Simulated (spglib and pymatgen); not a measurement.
Cs2CaH4: one structure

Space group I4/mmm (No. 139); a = b = 4.603 Å, c = 15.508 Å, α = β = γ = 90.00°

```
atom  site  symmetry       x       y       z
----  ----  --------  ------  ------  ------
Cs      4e       4mm  0.0000  0.0000  0.3519
Ca      2a     4/mmm  0.0000  0.0000  0.0000
H       4e       4mm  0.0000  0.0000  0.1485
H       4c      mmm.  0.0000  0.5000  0.0000
```

### Question
List the spots of the zero-order Laue zone for the beam along [211].

### Answer
one of each Friedel pair, out to 0.91 1/Å (kinematic intensities, thin crystal, no double diffraction; above 0.5 % of the strongest):

```
hkl      g (1/Å)  d (Å)  I (%)
-------  -------  -----  -----
0 1 -1     0.227  4.413     20
2 0 -4     0.505  1.979     28
2 -1 -3    0.523  1.912    100
2 1 -5     0.583  1.715    5.6
0 3 -3     0.680  1.471     56
2 2 -6     0.726  1.377     43
2 -3 -1    0.786  1.272    3.5
2 3 -7     0.904  1.106     11
0 4 -4     0.906  1.103    8.0
```

Coordinates from mp-697133 of the Materials Project (computed, not measured). Analysis: spglib and pymatgen, 0.01 Å.
